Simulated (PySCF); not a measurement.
Gas-phase reaction: MoO3 + 4 F2 ⇌ MoOF4 + 2 F2O

Energies from PySCF, thermal terms from the rigid-rotor harmonic-oscillator model, ideal gas at 1 bar. † marks an energy on the PBE0/def2-TZVP geometry and frequencies. MP2 freezes the core. All species are closed-shell singlets. Mo: scalar-relativistic def2 core potential, no spin-orbit coupling. MP2 isn't extrapolated to the basis-set limit. Strong static correlation: MoO3.

r2SCAN/def2-TZVP† gives ΔH°(298 K) = -1009 kJ.

Question: What do MP2/def2-TZVPP†, M06-2X/def2-TZVP†, MP2/def2-SVP† give?

Answer: MP2/def2-TZVPP†: -872 kJ; M06-2X/def2-TZVP†: -973 kJ; MP2/def2-SVP†: -855 kJ. For scale, ΔH°(298 K) is -1009 kJ at this level, -981 kJ at ωB97M-V/def2-TZVP†, and runs from -1118 to -855 kJ over the 18 levels computed.
